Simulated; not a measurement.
A run for the program: R-CCSD(T)/aug-cc-pV(D+d)Z on PH3 (SMILES P). Files ending in .json are basis or fitting sets from the Basis Set Exchange.

Input for the program:
```yaml
crystal:
  periodic: [false, false, false]
  atoms:
    - {symbol: P, position_ang: [0.10379918, -0.20556272, 0.89615471]}
    - {symbol: H, position_ang: [0.19238662, -0.25240307, -0.51976337]}
    - {symbol: H, position_ang: [0.45155433, 1.16545593, 0.96856178]}
    - {symbol: H, position_ang: [1.43428912, -0.65060152, 1.09010239]}
basis:
  gaussian:
    orbitals: aug-cc-pV_D+d_Z.json
magnetization: {spin_polarized: false}
correlation: {method: ccsd_t, electrons: outside_noble_gas}
scf: {lower_state_search: off}
```

Predict the final total energy.

-342.6543 hartree (reference determinant -342.4776, T1 diagnostic 0.013).
